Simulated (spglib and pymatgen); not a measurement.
A powder of Rb3Mo2Cl9 is hexagonal.

Simulated powder pattern, Cu Kα, λ = 1.54184 Å (kinematic, ideal powder, no thermal factors, no anomalous dispersion; the 18 strongest lines at most, above 1 %, up to 2θ = 90°):

```json
[
 {"2θ (°)": "10.10", "I/Imax (%)": "26"},
 {"2θ (°)": "14.27", "I/Imax (%)": "39"},
 {"2θ (°)": "15.14", "I/Imax (%)": "92"},
 {"2θ (°)": "20.89", "I/Imax (%)": "19"},
 {"2θ (°)": "24.84", "I/Imax (%)": "100"},
 {"2θ (°)": "29.28", "I/Imax (%)": "66"},
 {"2θ (°)": "30.56", "I/Imax (%)": "57"},
 {"2θ (°)": "30.63", "I/Imax (%)": "20"},
 {"2θ (°)": "32.68", "I/Imax (%)": "96"},
 {"2θ (°)": "35.45", "I/Imax (%)": "66"},
 {"2θ (°)": "38.76", "I/Imax (%)": "45"},
 {"2θ (°)": "43.75", "I/Imax (%)": "22"},
 {"2θ (°)": "46.59", "I/Imax (%)": "37"},
 {"2θ (°)": "46.63", "I/Imax (%)": "24"},
 {"2θ (°)": "50.96", "I/Imax (%)": "64"},
 {"2θ (°)": "51.05", "I/Imax (%)": "26"},
 {"2θ (°)": "59.86", "I/Imax (%)": "17"},
 {"2θ (°)": "85.88", "I/Imax (%)": "17"}
]
```

Question: Assign Miller indices and find the cell.

Answer: Centring P, a = b = 7.168 Å, c = 17.514 Å, α = β = 90.00°, γ = 120.00°. Lines: 10.10° (0002), 14.27° (1 0 -1 0), 15.14° (1 0 -1 1), 20.89° (1 0 -1 3), 24.84° (1 1 -2 0), 29.28° (1 0 -1 5), 30.56° (2 0 -2 2), 30.63° (0006), 32.68° (2 0 -2 3), 35.45° (2 0 -2 4), 38.76° (2 0 -2 5), 43.75° (3 0 -3 0), 46.59° (2 1 -3 5), 46.63° (2 0 -2 7), 50.96° (2 2 -4 0), 51.05° (2 0 -2 8), 59.86° (3 1 -4 5), 85.88° (2 2 -4 12). The structure behind the pattern has space group P6₃/mmc (No. 194); the lines alone need not fix it.

Coordinates from mp-29458 of the Materials Project (computed, not measured). By spglib and pymatgen, symprec 0.01 Å.
